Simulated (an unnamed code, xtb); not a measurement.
One start, two levels: Al(Me)3(OH2), ligands placed rigidly round Al1: seesaw.

```xyz
16

Al     0.3876    -0.3369     0.1587
C      1.0090     0.9804     1.5453
H      1.0116     1.9958     1.1403
H      2.0342     0.8061     1.8915
H      0.3845     1.0239     2.4443
C     -0.2339    -1.6542    -1.2279
H     -0.4633    -1.2090    -2.2023
H     -1.1529    -2.1548    -0.9124
H      0.4887    -2.4528    -1.4197
C      0.2815     1.1420    -1.1988
H     -0.4242     0.9444    -2.0140
H      1.2378     1.3902    -1.6700
H     -0.0622     2.0709    -0.7370
O     -1.1758    -0.7663     1.2673
H     -1.4424    -1.6496     1.5331
H     -1.8802    -0.1302     1.4016
```
Charge 0, spin multiplicity 1.

With GFN2-xTB in xtb 6.7.1 the first stationary point (minimum) lies 1.46 eV below the start; the intended bonds are there, in a shape that is four-coordinate with largest angles of 120° and 117°; point group Cs.

Problem. What does B3LYP (VWN5)/def2-TZVP, restricted (unnamed code) give from the same start?

Solution. The same connectivity: the first stationary point (minimum) lies 2.14 eV below the start; the intended bonds are there, in a shape that is four-coordinate with largest angles of 118° and 118°; point group Cs.
Distances (Å): Al1–C2 1.986, Al1–C6 1.986, Al1–C10 1.975, Al1–O14 2.082, C2–H3 1.097, C2–H4 1.096, C2–H5 1.096, C6–H7 1.097, C6–H8 1.096, C6–H9 1.096, C10–H11 1.095, C10–H12 1.096, C10–H13 1.095, O14–H15 0.966 (the first ones only); angles (°): C2–Al1–C6 117.9, C2–Al1–C10 117.8, C2–Al1–O14 96.7, C6–Al1–C10 117.8, C6–Al1–O14 96.7, C10–Al1–O14 102.1, Al1–C2–H3 113.1, Al1–C2–H4 110.6, Al1–C2–H5 113.5, H3–C2–H4 105.7, H3–C2–H5 107.5, H4–C2–H5 106.0, Al1–C6–H7 113.1, Al1–C6–H8 113.5 (the first ones only).  Bonds are judged by distance (1.2 times the sum of covalent radii, 1.32 for bridging hydrogen, 1.5 where pieces are held stiffly; atoms across a flat four-ring of two O, N, S or halogen bridges, and doubly bridged s-block atoms, are not joined).
